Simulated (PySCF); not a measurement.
Gas-phase reaction: SnH2 + 2 SnF3 = 3 SnF2 + H2

Computed with PySCF and rigid-rotor harmonic-oscillator thermochemistry at 1 bar. † marks an energy on the PBE0/def2-TZVP geometry and frequencies. MP2 and CCSD(T) freeze the core. Open shells (unrestricted): SnF3 (multiplicity 2); the rest are closed-shell singlets. Sn: scalar-relativistic def2 core potential, no spin-orbit coupling. SnH2, SnF3: computed as isolated molecules; such fragments, hydroxides, amides, oligomers or adducts are transient or little studied in the gas. MP2 isn't extrapolated to the basis-set limit. CCSD(T) isn't extrapolated to the basis-set limit.

```json
[
 {"level": "CCSD(T)/def2-SVP†", "ΔH°(298 K), kJ": "___"},
 {"level": "HF/def2-TZVP†", "ΔH°(298 K), kJ": "-320"},
 {"level": "M06-2X/def2-TZVP†", "ΔH°(298 K), kJ": "-376"},
 {"level": "MP2/def2-SVP†", "ΔH°(298 K), kJ": "-360"},
 {"level": "PBE0/def2-QZVP†", "ΔH°(298 K), kJ": "___"}
]
```

**Question.** Some entries are withheld; supply them.

**Answer.** 
- CCSD(T)/def2-SVP†, ΔH°(298 K), kJ: -372
- PBE0/def2-QZVP†, ΔH°(298 K), kJ: -393
